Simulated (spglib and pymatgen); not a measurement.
## CsLi₂Br₃ structure problem

Space group Immm (No. 71); a = 4.664 Å, b = 5.644 Å, c = 13.226 Å, α = 90.00°, β = 90.00°, γ = 90.00°

| atom | site | symmetry | x | y | z |
|---|---|---|---|---|---|
| Cs | 2b | mmm | 0.5000 | 0.0000 | 0.0000 |
| Li | 4j | mm2 | 0.0000 | 0.5000 | 0.1913 |
| Br | 4i | mm2 | 0.0000 | 0.0000 | 0.2209 |
| Br | 2d | mmm | 0.0000 | 0.5000 | 0.0000 |

### Question
List the strongest reflections for neutron radiation (λ = 1.5401 Å).

### Answer
Simulated powder pattern, neutron, λ = 1.5401 Å (kinematic, ideal powder, no thermal factors, coherent scattering alone; the 30 strongest lines at most, above 1 %, up to 2θ = 90°):

```
2θ (°)  I/Imax (%)    hkl
------  ----------  -----
25.61           11  (013)
26.93           17  (004)
28.22          100  (112)
31.67           13  (020)
37.51          6.5  (015)
38.57          8.8  (200)
42.04           15  (024)
46.87          7.3  (213)
47.67           12  (204)
48.38           13  (116)
50.73           11  (220)
50.91          6.1  (017)
54.32           31  (132)
54.89          6.8  (215)
58.36           17  (224)
61.68          7.0  (118)
63.58           24  (312)
65.34          4.6  (028)
65.64          8.2  (217)
68.51          7.5  (136)
72.79          6.4  (044)
75.67          6.1  (129)
76.82          6.5  (316)
78.52          7.3  (228)
79.27          5.8  (240)
79.83          5.0  (138)
81.54           18  (332)
83.42          6.1  (237)
85.54           11  (244)
88.91          5.2  (404)
```

Coordinates from mp-606680 of the Materials Project (computed, not measured). (spglib and pymatgen; tolerance 0.01 Å.)
